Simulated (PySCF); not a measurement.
Gas-phase reaction: 2 GaF + 2 CF₄ ⇌ Ga₂F₆ + C₂F₄

Energies from PySCF, thermal terms from the rigid-rotor harmonic-oscillator model, ideal gas at 1 bar. † marks an energy on the PBE0/def2-TZVP geometry and frequencies; other levels use their own. MP2 freezes the core. 6-31G* has spherical d functions here. All species are closed-shell singlets. B3LYP is the form with VWN-RPA correlation. Ga: all electrons, no relativistic terms. Ga₂F₆: computed as isolated molecules; such fragments, hydroxides, amides, oligomers or adducts are transient or little studied in the gas. MP2 isn't extrapolated to the basis-set limit; its ΔH°(298 K) is -347.1 kJ in def2-SVP and -358.4 kJ in def2-TZVPP. The harmonic model lacks anharmonicity and excited electronic states, which grow with temperature; levels with a mode under 35 cm⁻¹ are left out. Soft modes under 120 cm⁻¹ make the harmonic entropy rough for Ga₂F₆.

```json
[
 {"level": "B3LYP/6-31G*", "ΔE electronic, kJ": "-203", "ΔH°(298 K), kJ": "-204", "ΔS°(298 K), J/K": "-252", "ΔG°(1400 K), kJ": "114"},
 {"level": "B3LYP/def2-TZVP†", "ΔE electronic, kJ": "-230", "ΔH°(298 K), kJ": "-230", "ΔS°(298 K), J/K": "-252", "ΔG°(1400 K), kJ": "87"},
 {"level": "BLYP/def2-TZVP†", "ΔE electronic, kJ": "-211", "ΔH°(298 K), kJ": "-211", "ΔS°(298 K), J/K": "-252", "ΔG°(1400 K), kJ": "106"},
 {"level": "M06-2X/def2-TZVP†", "ΔE electronic, kJ": "-333", "ΔH°(298 K), kJ": "-333", "ΔS°(298 K), J/K": "-252", "ΔG°(1400 K), kJ": "-16"},
 {"level": "MP2/def2-SVP†", "ΔE electronic, kJ": "-348", "ΔH°(298 K), kJ": "-347", "ΔS°(298 K), J/K": "-252", "ΔG°(1400 K), kJ": "-30"},
 {"level": "MP2/def2-TZVPP†", "ΔE electronic, kJ": "-359", "ΔH°(298 K), kJ": "-358", "ΔS°(298 K), J/K": "-252", "ΔG°(1400 K), kJ": "-41"},
 {"level": "PBE/def2-SVP", "ΔE electronic, kJ": "-220", "ΔH°(298 K), kJ": "-219", "ΔS°(298 K), J/K": "-246", "ΔG°(1400 K), kJ": "90"},
 {"level": "PBE0/def2-QZVP†", "ΔE electronic, kJ": "-257", "ΔH°(298 K), kJ": "-256", "ΔS°(298 K), J/K": "-252", "ΔG°(1400 K), kJ": "61"},
 {"level": "PBE0/def2-TZVP", "ΔE electronic, kJ": "-247", "ΔH°(298 K), kJ": "-246", "ΔS°(298 K), J/K": "-252", "ΔG°(1400 K), kJ": "71"},
 {"level": "ωB97M-V/def2-TZVP†", "ΔE electronic, kJ": "-255", "ΔH°(298 K), kJ": "-255", "ΔS°(298 K), J/K": "-252", "ΔG°(1400 K), kJ": "62"},
 {"level": "ωB97X-V/def2-TZVP†", "ΔE electronic, kJ": "-286", "ΔH°(298 K), kJ": "-285", "ΔS°(298 K), J/K": "-252", "ΔG°(1400 K), kJ": "32"}
]
```
ΔH° is lowest at MP2/def2-TZVPP† and highest at B3LYP/6-31G*. No reference value is set beside these.
